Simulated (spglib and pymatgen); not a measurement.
## Sm2Si3Pt in Imm2

Space group Imm2 (No. 44); a = 4.066 Å, b = 4.196 Å, c = 14.232 Å, α = 90.00°, β = 90.00°, γ = 90.00°

| atom | site | symmetry | x | y | z |
|---|---|---|---|---|---|
| Sm | 2a | mm2 | 0.0000 | 0.0000 | 0.8720 |
| Sm | 2b | mm2 | 0.0000 | 0.5000 | 0.1275 |
| Si | 2a | mm2 | 0.0000 | 0.0000 | 0.2946 |
| Si | 2a | mm2 | 0.0000 | 0.0000 | 0.4597 |
| Si | 2b | mm2 | 0.5000 | 0.0000 | 0.2056 |
| Pt | 2b | mm2 | 0.5000 | 0.0000 | 0.0406 |

Question: Expand the sites to the full conventional cell.

Answer: 12 atoms, in fractional coordinates:

| atom | x | y | z |
|---|---|---|---|
| Sm | 0.0000 | 0.0000 | 0.8720 |
| Sm | 0.5000 | 0.5000 | 0.3720 |
| Sm | 0.0000 | 0.5000 | 0.1275 |
| Sm | 0.5000 | 0.0000 | 0.6275 |
| Si | 0.0000 | 0.0000 | 0.2946 |
| Si | 0.5000 | 0.5000 | 0.7946 |
| Si | 0.0000 | 0.0000 | 0.4597 |
| Si | 0.5000 | 0.5000 | 0.9597 |
| Si | 0.0000 | 0.5000 | 0.7056 |
| Si | 0.5000 | 0.0000 | 0.2056 |
| Pt | 0.0000 | 0.5000 | 0.5406 |
| Pt | 0.5000 | 0.0000 | 0.0406 |

Coordinates from mp-1219183 of the Materials Project (computed, not measured). Worked out with spglib and pymatgen to 0.01 Å.
